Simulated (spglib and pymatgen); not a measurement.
# Zr3Mn8Al in P3m1

```cif
data_AlMn8Zr3
_chemical_formula_sum 'Zr3 Mn8 Al1'
_space_group_name_H-M_alt 'P3m1'
_space_group_IT_number 156
_space_group_name_Hall 'P 3 -2"'
_cell_length_a 5.24113
_cell_length_b 5.24113
_cell_length_c 8.28454
_cell_angle_alpha 90.000
_cell_angle_beta 90.000
_cell_angle_gamma 120.000
loop_
_atom_site_label
_atom_site_type_symbol
_atom_site_symmetry_multiplicity
_atom_site_Wyckoff_symbol
_atom_site_fract_x
_atom_site_fract_y
_atom_site_fract_z
_atom_site_occupancy
Zr1 Zr 1 a 0.00000 0.00000 0.44165 1
Zr2 Zr 1 a 0.00000 0.00000 0.06690 1
Zr3 Zr 1 b 0.33333 0.66667 0.92851 1
Mn1 Mn 1 c 0.66667 0.33333 0.50028 1
Mn2 Mn 1 c 0.66667 0.33333 0.00231 1
Mn3 Mn 3 d 0.33085 0.16543 0.74409 1
Mn4 Mn 3 d 0.00358 0.50179 0.25762 1
Al1 Al 1 b 0.33333 0.66667 0.55521 1
```

**Question.** Do the factor-group analysis of the Γ-point phonons.

**Answer.** Point group 3m, 12 atoms in the primitive cell, 36 modes. Γ = 10A1 + 2A2 + 12E. Acoustic: A1 + E. IR active: 9A1 + 11E. Raman active: 9A1 + 11E. Silent: 2A2. (Labels as in phonopy's character tables, standard setting.)

The structure is the DFT-relaxed one (GGA, GGA+U or r2SCAN) of Materials Project entry mp-1215704. Worked out with spglib and pymatgen to 0.01 Å.
